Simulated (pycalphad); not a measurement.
CALPHAD calculation (pycalphad, COST 507 light-alloy database (1999)), 1 atm. These are 1990s assessments: newer ones move some temperatures and phases. Not assessed as a whole: an extrapolation from subsystems, which can miss ternary compounds. Phase fractions are per mole of atoms.

Give the equilibrium state of Al-2.12Cu-0.88Fe (at.%) at 890 K.

fcc, fraction 0.727, with 0.71 Cu, 0.01 Fe at.%; liquid, fraction 0.239, with 6.7 Cu, 0.25 Fe at.%; AL13FE4, fraction 0.034, with no Cu, 23.7 Fe at.%.

Give the equilibrium state of Al-2.12Cu-0.88Fe (at.%) at 610 K.

fcc, fraction 0.907, with 0.32 Cu, <0.01 Fe at.%; ALCU_THETA, fraction 0.055, with 33.0 Cu, no Fe at.%; AL13FE4, fraction 0.037, with no Cu, 23.6 Fe at.%.

Database names, with the compositions (at.%) that they take in these runs: AL13FE4: Al 76 Fe 24; ALCU_THETA: Al 67 Cu 32. An entry "none" or "no" means that the model of the phase leaves that element out.
